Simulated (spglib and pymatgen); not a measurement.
```cif
data_Gd4
_chemical_formula_sum 'Gd4'
_space_group_name_H-M_alt 'Fm-3m'
_space_group_IT_number 225
_space_group_name_Hall '-F 4 2 3'
_cell_length_a 5.17164
_cell_length_b 5.17164
_cell_length_c 5.17164
_cell_angle_alpha 90.000
_cell_angle_beta 90.000
_cell_angle_gamma 90.000
loop_
_atom_site_label
_atom_site_type_symbol
_atom_site_symmetry_multiplicity
_atom_site_Wyckoff_symbol
_atom_site_fract_x
_atom_site_fract_y
_atom_site_fract_z
_atom_site_occupancy
Gd1 Gd 4 a 0.00000 0.00000 0.00000 1
```

Q: How many optical modes are there at Γ, of which symmetry, and which show in IR and Raman spectra?

A: Point group m-3m, 1 atom in the primitive cell, 3 modes. Γ = T1u. Acoustic: T1u. IR active: none. Raman active: none. Silent: none. (Labels as in phonopy's character tables, standard setting.)

Structure: Materials Project mp-614502, relaxed with DFT. (spglib and pymatgen; tolerance 0.01 Å.)
